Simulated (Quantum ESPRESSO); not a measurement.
Ca3AsCl3, space group P4/mmm (No. 123):

```
Ca3AsCl3
1.0
    5.81373     0.00000     0.00000
    0.00000     5.81373     0.00000
    0.00000     0.00000     5.64105
Ca As Cl
3 1 3
Cartesian
  2.90687   0.00000   0.00000
  0.00000   2.90687   0.00000
  0.00000   0.00000   2.82052
  0.00000   0.00000   0.00000
  2.90687   0.00000   2.82052
  0.00000   2.90687   2.82052
  2.90687   2.90687   0.00000
```
The cell was made here from a computed Materials Project entry: strained by -2 % along the cube axis and by +1 % across it, atoms relaxed (PBE without dispersion, pw.x of a modified build of Quantum ESPRESSO, symmetry kept). The parent is Ca3AsCl3 in Pm-3m; whether this form has been observed was not checked. Stability against distortions was not tested.

| site | Wyckoff letter | site symmetry |
|---|---|---|
| Ca1 | f | mmm |
| Ca2 | b | 4/mmm |
| As | a | 4/mmm |
| Cl1 | e | mmm |
| Cl2 | c | 4/mmm |

Cores are frozen. Against all-electron runs on small test molecules, this scheme's |Vzz| missed by −8 % on As, −3 to −9 % on Cl. Ca had no test against all-electron runs.

**Question.** Where does symmetry force the field gradient to vanish or to be axial, and what does a PBE PAW density (pw.x of Quantum ESPRESSO, JTH datasets) with the all-electron reconstruction of Petrilli and co-workers give?

**Answer.** 
```csv
site,by symmetry,Vzz (a.u.),η_Q
Ca1,η is free,-0.454,0.25
Ca2,"axial, η = 0 (an axis of order 3 or more)",-0.636,0.00
As,"axial, η = 0 (an axis of order 3 or more)",-0.252,0.00
Cl1,η is free,-0.588,0.05
Cl2,"axial, η = 0 (an axis of order 3 or more)",-0.634,0.00
```
